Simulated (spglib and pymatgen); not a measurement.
# Y₂ZnS₄ in Pnma

Space group Pnma (No. 62); a = 13.5232 Å, b = 7.8877 Å, c = 6.3045 Å, α = 90.00°, β = 90.00°, γ = 90.00°

```tsv
atom	site	symmetry	x	y	z
Y	4a	-1	0.0000	0.0000	0.0000
Y	4c	.m.	0.2337	0.7500	0.4951
Zn	4c	.m.	0.0920	0.2500	0.4115
S	4c	.m.	0.0904	0.2500	0.7738
S	4c	.m.	0.4314	0.2500	0.2411
S	8d	1	0.1678	0.0154	0.2462
```

Question: Decompose the zone-centre vibrations into irreducible representations and say which are IR or Raman active.

Answer: Point group mmm, 28 atoms in the primitive cell, 84 modes. Γ = 11Ag + 7B1g + 11B2g + 7B3g + 10Au + 14B1u + 10B2u + 14B3u. Acoustic: B1u + B2u + B3u. IR active: 13B1u + 9B2u + 13B3u. Raman active: 11Ag + 7B1g + 11B2g + 7B3g. Silent: 10Au. (Labels as in phonopy's character tables, standard setting.)

Structure: Materials Project mp-1194113, relaxed with DFT. Analysis: spglib and pymatgen, 0.01 Å.
